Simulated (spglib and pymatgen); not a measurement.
An unreduced description of a crystal follows.

```xyz
40
Lattice="0.0000 -9.0344 0.0000 8.7482 0.0000 0.0000 0.0000 0.0000 7.0563" Properties=species:S:1:pos:R:3 pbc="T T T"
Li     3.5415    -3.7703     5.2670
Li     7.9156    -5.8554     1.7389
Li     8.2270    -8.2875     1.7389
Li     3.8529    -1.3382     1.5625
Li     3.8529    -1.3382     5.2670
Li     1.9012    -3.2607     6.9429
Li     6.2753    -6.3649     3.4147
Li     7.9156    -5.8554     5.0906
Li     8.2270    -8.2875     5.0906
Li     1.1191    -7.7779     3.4147
Li     5.4932    -1.8477     6.9429
Li     3.5415    -3.7703     1.5625
N      3.0664    -5.0739     6.9429
N      1.0552    -6.9007     1.5434
N      7.6627    -0.6064     6.9429
N      6.3391    -7.2422     5.2861
N      6.3391    -7.2422     1.5434
N      3.2886    -9.0193     3.4147
N      8.7020    -0.5567     3.4147
N      7.4405    -4.5517     3.4147
N      1.9650    -2.3835     1.7579
N      1.9650    -2.3835     5.0716
N      1.0552    -6.9007     5.2861
N      5.4293    -2.7250     1.7579
N      4.3279    -0.0345     6.9429
N      4.1057    -5.1236     3.4147
N      5.4293    -2.7250     5.0716
N      8.4798    -4.5020     6.9429
Nb     6.1948    -8.3155     6.9429
Nb     1.1996    -5.8274     6.9429
Nb     5.5737    -3.7983     3.4147
Nb     1.8207    -1.3102     3.4147
Sr     5.9428    -0.3345     3.4147
Sr     3.6972    -7.0714     5.1118
Sr     1.4515    -4.7740     3.4147
Sr     8.0713    -2.5542     1.5836
Sr     5.8256    -4.8517     6.9429
Sr     3.6972    -7.0714     1.7177
Sr     8.0713    -2.5542     5.2459
Sr     1.5687    -0.2568     6.9429
```

**Question.** Reduce this cell to its standard setting and name the space group.

**Answer.** Orthorhombic, point group mmm, Pearson symbol oP40; the primitive cell holds 40 atoms. Sites, in one of the equivalent choices of origin:

Space group Pnnm (No. 58); a = 8.7482 Å, b = 9.0344 Å, c = 7.0563 Å, α = 90.00°, β = 90.00°, γ = 90.00°

| atom | site | symmetry | x | y | z |
|---|---|---|---|---|---|
| Li | 8h | 1 | 0.0178 | 0.3654 | 0.2375 |
| Li | 4g | ..m | 0.2053 | 0.4218 | 0.0000 |
| Sr | 4g | ..m | 0.2433 | 0.7543 | 0.0000 |
| Sr | 4e | ..2 | 0.0000 | 0.0000 | 0.2595 |
| Nb | 4g | ..m | 0.2855 | 0.1377 | 0.0000 |
| N | 8h | 1 | 0.3020 | 0.0189 | 0.2348 |
| N | 4g | ..m | 0.0721 | 0.2211 | 0.0000 |
| N | 4g | ..m | 0.4533 | 0.2844 | 0.0000 |

Structure: Materials Project mp-541568, relaxed with DFT. (spglib and pymatgen; tolerance 0.01 Å.)
